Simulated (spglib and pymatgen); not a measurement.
# Pr3Sn5 in Cmcm

Space group Cmcm (No. 63); a = 10.3594 Å, b = 8.2473 Å, c = 10.6497 Å, α = β = γ = 90.00°

```csv
atom,site,symmetry,x,y,z
Pr,4c,m2m,0.0000,0.3633,0.2500
Pr,8e,2..,0.2007,0.0000,0.0000
Sn,4c,m2m,0.0000,0.0273,0.7500
Sn,8f,m..,0.0000,0.6774,0.0487
Sn,8g,..m,0.2894,0.2169,0.2500
```

Task: Expand the sites to the full conventional cell.

Result: 32 atoms, in fractional coordinates:

```
atom       x       y       z
----  ------  ------  ------
Pr    0.0000  0.3633  0.2500
Pr    0.0000  0.6367  0.7500
Pr    0.5000  0.1367  0.7500
Pr    0.5000  0.8633  0.2500
Pr    0.2007  0.0000  0.0000
Pr    0.2007  0.0000  0.5000
Pr    0.2993  0.5000  0.0000
Pr    0.2993  0.5000  0.5000
Pr    0.7007  0.5000  0.0000
Pr    0.7007  0.5000  0.5000
Pr    0.7993  0.0000  0.0000
Pr    0.7993  0.0000  0.5000
Sn    0.0000  0.0273  0.7500
Sn    0.0000  0.9727  0.2500
Sn    0.5000  0.4727  0.2500
Sn    0.5000  0.5273  0.7500
Sn    0.0000  0.3226  0.5487
Sn    0.0000  0.3226  0.9513
Sn    0.0000  0.6774  0.0487
Sn    0.0000  0.6774  0.4513
Sn    0.5000  0.1774  0.0487
Sn    0.5000  0.1774  0.4513
Sn    0.5000  0.8226  0.5487
Sn    0.5000  0.8226  0.9513
Sn    0.2106  0.2831  0.7500
Sn    0.2106  0.7169  0.2500
Sn    0.2894  0.2169  0.2500
Sn    0.2894  0.7831  0.7500
Sn    0.7106  0.2169  0.2500
Sn    0.7106  0.7831  0.7500
Sn    0.7894  0.2831  0.7500
Sn    0.7894  0.7169  0.2500
```

Structure: Materials Project mp-1190005, relaxed with DFT. By spglib and pymatgen, symprec 0.01 Å.
